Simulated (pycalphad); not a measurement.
All values are pycalphad results on the COST 507 light-alloy database (1999) (1 atm), not direct measurements. These are 1990s assessments: newer ones move some temperatures and phases. Diffusion is slow at the low end, where real alloys seldom reach equilibrium.

Molar enthalpy of Cu-0.5Ni (at.%) in equilibrium (SER reference):

```
T (K)  H (kJ/mol)  phases
-----  ----------  ------
1950        61.26  liquid
1870        58.75  liquid
1790        56.23  liquid
1710        53.72  liquid
1630        51.20  liquid
1550        48.69  liquid
1470        46.18  liquid
1430        44.92  liquid
1390        43.66  liquid
1350        29.12     fcc
1310        27.93     fcc
1230        25.56     fcc
1150        23.22     fcc
1070        20.90     fcc
990         18.60     fcc
910         16.34     fcc
830         14.09     fcc
750         11.88     fcc
670          9.70     fcc
590          7.55     fcc
510          5.43     fcc
```

Cooling from 1390 K to 1350 K, across the freezing range, releases 14.5 kJ/mol, or 229 J/g. The slope is 31 J/(mol K) in the liquid and 30 J/(mol K) just below the solidus, where it includes any heat of precipitation. Liquidus 1361 K, solidus 1360 K. Changes were sought between steps of 40 K, so a narrower field can be missed.
